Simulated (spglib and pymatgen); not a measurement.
```cif
data_Au12Ho12Sb16
_chemical_formula_sum 'Ho12 Sb16 Au12'
_space_group_name_H-M_alt 'I-43d'
_space_group_IT_number 220
_space_group_name_Hall 'I -4bd 2c 3'
_cell_length_a 9.85646
_cell_length_b 9.85646
_cell_length_c 9.85646
_cell_angle_alpha 90.000
_cell_angle_beta 90.000
_cell_angle_gamma 90.000
loop_
_atom_site_label
_atom_site_type_symbol
_atom_site_symmetry_multiplicity
_atom_site_Wyckoff_symbol
_atom_site_fract_x
_atom_site_fract_y
_atom_site_fract_z
_atom_site_occupancy
Ho1 Ho 12 b 0.12500 0.50000 0.25000 1
Sb1 Sb 16 c 0.16208 0.16208 0.16208 1
Au1 Au 12 a 0.00000 0.25000 0.37500 1
```

What layers does a cut along (001) meet, and what is the surface unit cell?

Surface mesh 9.856 Å × 9.856 Å, angle 90.0°, area 97.15 Å². The stacking repeats (up to a lateral shift) every 4.928 Å. Layers (atoms within 0.1 Å grouped), per mesh:

```tsv
layer	height (Å)	atoms	gap to next (Å)
1	0.00	Au2 Ho2	0.87
2	0.87	Sb2	0.37
3	1.23	Au Ho	0.37
4	1.60	Sb2	0.87
5	2.46	Au2 Ho2	0.87
6	3.33	Sb2	0.37
7	3.70	Au Ho	0.37
8	4.06	Sb2	0.87
```

The structure is the DFT-relaxed one (GGA, GGA+U or r2SCAN) of Materials Project entry mp-1106363. Analysis: spglib and pymatgen, 0.01 Å.
